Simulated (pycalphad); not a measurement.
Source of the numbers: pycalphad with the COST 507 light-alloy database (1999); pressure 1 atm. The data set is of 1999 and partly superseded. Diffusion is slow at the low end, where real alloys seldom reach equilibrium.

Molar enthalpy of Ta-21.6Ti (at.%) in equilibrium (SER reference):

```tsv
T (K)	H (kJ/mol)	phases
3500	140.03	liquid
3350	133.63	liquid
3200	127.21	liquid
3050	120.81	liquid
3000	118.68	liquid
2950	116.55	liquid
2900	106.60	liquid + bcc
2750	81.98	bcc + liquid
2700	76.71	bcc
2650	74.82	bcc
2600	72.96	bcc
2450	67.48	bcc
2300	62.18	bcc
2150	57.04	bcc
2000	52.07	bcc
1850	47.24	bcc
1700	42.56	bcc
1550	38.00	bcc
1400	33.53	bcc
1250	29.14	bcc
1100	24.84	bcc
950	20.61	bcc
800	16.46	bcc
650	11.27	bcc + hcp
500	5.93	bcc + hcp
```

Cooling from 2950 K to 2700 K, across the freezing range, releases 39.8 kJ/mol, or 262 J/g. The slope is 43 J/(mol K) in the liquid and 38 J/(mol K) just below the solidus, where it includes any heat of precipitation. Liquidus 2945 K, solidus 2715 K. Changes were sought between steps of 50 K, so a narrower field can be missed.
